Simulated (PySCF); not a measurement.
Gas-phase reaction: NH3 + H3SiNH2 = SiH2(NH2)2 + 2 H

Energies from PySCF, thermal terms from the rigid-rotor harmonic-oscillator model, ideal gas at 1 bar. † marks an energy on the PBE0/def2-TZVP geometry and frequencies; other levels use their own. MP2 freezes the core. Open shells (unrestricted): H (multiplicity 2); the rest are closed-shell singlets. H3SiNH2, SiH2(NH2)2: computed as isolated molecules; such fragments, hydroxides, amides, oligomers or adducts are transient or little studied in the gas. MP2 isn't extrapolated to the basis-set limit.

PBE/def2-SVP gives ΔH°(298 K) = 361 kJ.

Question: What do ωB97M-V/def2-TZVP†, PBE0/def2-QZVP†, MP2/def2-SVP† give?

Answer: ωB97M-V/def2-TZVP†: 371 kJ; PBE0/def2-QZVP†: 365 kJ; MP2/def2-SVP†: 341 kJ. For scale, ΔH°(298 K) is 361 kJ at this level, 371 kJ at ωB97M-V/def2-TZVP†, and runs from 279 to 469 kJ over the 20 levels computed († marks an energy on the PBE0/def2-TZVP geometry).
